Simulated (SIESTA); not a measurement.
Band structure of NaLiMg6 (P1, 8 atoms in the cell).

```yaml
crystal:
  lattice:
    - [5.24144, 0.00000, 0.00000]
    - [0.00000, 3.22309, 5.57606]
    - [0.00000, -3.22309, 5.57606]
  atoms:
    - { symbol: Na, position: [0.49218, 0.65810, 0.68237] }
    - { symbol: Li, position: [0.00460, 0.82823, 0.82552] }
    - { symbol: Mg, position: [0.01793, 0.33020, 0.84235] }
    - { symbol: Mg, position: [0.99477, 0.83938, 0.31397] }
    - { symbol: Mg, position: [0.01308, 0.32905, 0.36545] }
    - { symbol: Mg, position: [0.47945, 0.16599, 0.67208] }
    - { symbol: Mg, position: [0.49690, 0.68893, 0.14172] }
    - { symbol: Mg, position: [0.50109, 0.16012, 0.15653] }
```

Method of the run: GGA PBEsol, numerical atomic orbitals DZP, PseudoDojo PBEsol standard norm-conserving potentials (rewritten from UPF to PSML) in SIESTA 5.4.2.

Settings: XC.functional = GGA; XC.authors = PBEsol; potentials = PseudoDojo PBEsol standard; PAO.BasisSize = DZP; PAO.EnergyShift = 0.01 Ry; MeshCutoff = 350 Ry; kgrid.MonkhorstPack = 3 3 3; OccupationFunction = FD; ElectronicTemperature = 136 meV; PAO.Polarization.NonPerturbative = true; MaxSCFIterations = 150; SCF.Mixer.Method = Pulay; SCF.Mixer.Weight = 0.25; SCF.Mixer.History = 8.

The starting cell comes from a database of computed structures (which also holds hypothetical and non-ambient phases and stackings), without a prior relaxation at this level. Its atoms were displaced at random from the sites of space group no. 38. Values carry the incompleteness of an atom-centred basis.

Levels in eV from the Fermi level, bands 33 to 38:
```
point     33     34     35     36     37     38
-----  -----  -----  -----  -----  -----  -----
Γ      -1.92  -1.50  -1.45  -1.25  -0.59  -0.30
X      -0.24  -0.15  -0.08   0.07   0.17   0.59
S      -2.56  -0.37   0.08   0.20   0.67   1.50
R      -3.47  -1.57  -1.47  -1.19  -1.10   2.78
A      -3.58  -2.79  -2.54   0.72   0.73   1.09
Z      -1.06  -0.86  -0.63  -0.47  -0.35  -0.15
Y      -2.44  -0.37   0.08   0.33   0.68   1.46
X1     -0.24  -0.15  -0.08   0.07   0.17   0.59
A1     -3.58  -2.79  -2.54   0.72   0.73   1.09
T      -3.51  -1.78  -1.47  -1.17  -0.91   2.79
```

Bands cross the Fermi level along this path, so the cell is metallic at this level.

Higher empty bands are left out: an atom-centred basis made for the valence describes them poorly.
